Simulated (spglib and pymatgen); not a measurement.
An unreduced description of a crystal follows.

```
CELL_PARAMETERS angstrom
      0.00000     0.00000     5.97590
     -4.11954     7.13525     0.00000
     -8.23908     0.00000     5.97590
ATOMIC_POSITIONS crystal
  Lu 0.82205 0.77705 0.75208
  Lu 0.15851 0.19685 0.66562
  Lu 0.48871 0.11039 0.08542
  Lu 0.65225 0.44372 0.17188
  Lu 0.98871 0.11039 0.08542
  Lu 0.32205 0.77705 0.75208
  Lu 0.15225 0.69059 0.17188
  Lu 0.65851 0.44372 0.66562
  Lu 0.40538 0.69059 0.41875
  Lu 0.90538 0.19685 0.41875
  Pt 0.80061 0.83895 0.02352
  Pt 0.01015 0.44372 0.81398
  Pt 0.40538 0.04849 0.41875
  Pt 0.30061 0.44372 0.02352
  Pt 0.51015 0.04849 0.81398
  Pt 0.90538 0.83895 0.41875
```

Task: Reduce this cell to its standard setting and name the space group.

Result: Hexagonal, point group 6/mmm, Pearson symbol hP16; the primitive cell holds 16 atoms. Sites, in one of the equivalent choices of origin:

Space group P6₃/mcm (No. 193); a = b = 8.2391 Å, c = 5.9759 Å, α = β = 90.00°, γ = 120.00°

```json
[
 {"atom": "Lu", "site": "4d", "symmetry": "3.2", "x": "0.3333", "y": "0.6667", "z": "0.0000"},
 {"atom": "Lu", "site": "6g", "symmetry": "m2m", "x": "0.2469", "y": "0.2469", "z": "0.7500"},
 {"atom": "Pt", "site": "6g", "symmetry": "m2m", "x": "0.3952", "y": "0.3952", "z": "0.2500"}
]
```

Structure: Materials Project mp-1190342, relaxed with DFT. By spglib and pymatgen, symprec 0.01 Å.
